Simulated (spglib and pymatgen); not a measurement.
Film: GePt2, P-62m (No. 189), a = b = 6.7440 Å, c = 3.5410 Å, α = β = 90.00°, γ = 120.00°.

Substrate: MgO, Fm-3m (No. 225), a = b = c = 4.1940 Å, α = β = γ = 90.00°; face (110).

Task: Find a small coincidence cell for low-index faces of GePt2 on MgO (110), and its misfit.

Result: This is not unique; one that fits is lattice matching after Zur and McGill, cells up to 250 Å², about 3 % in length and 1 % in angle, strain as put on the film; geometry alone, chemistry at the interface ignored.

```tsv
film face	film meshes	substrate meshes	area (Å²)	side 1 (Å)	side 2 (Å)	angle (°)	strain 1 (%)	strain 2 (%)
(001)	5	16	199.0	11.86	17.79	70.5	+1.6	-0.3
(100)	6	12	149.3	7.26	20.55	90.0	+2.6	+1.6
(110)	6	20	248.8	11.86	20.97	90.0	+1.6	-1.3
(101)	4	15	186.6	12.23	15.41	82.0	+0.2	+1.2
```

MgO: Coordinates from mp-1265 of the Materials Project (computed, not measured).

Structure: Materials Project mp-20061, relaxed with DFT. By spglib and pymatgen, symprec 0.01 Å.
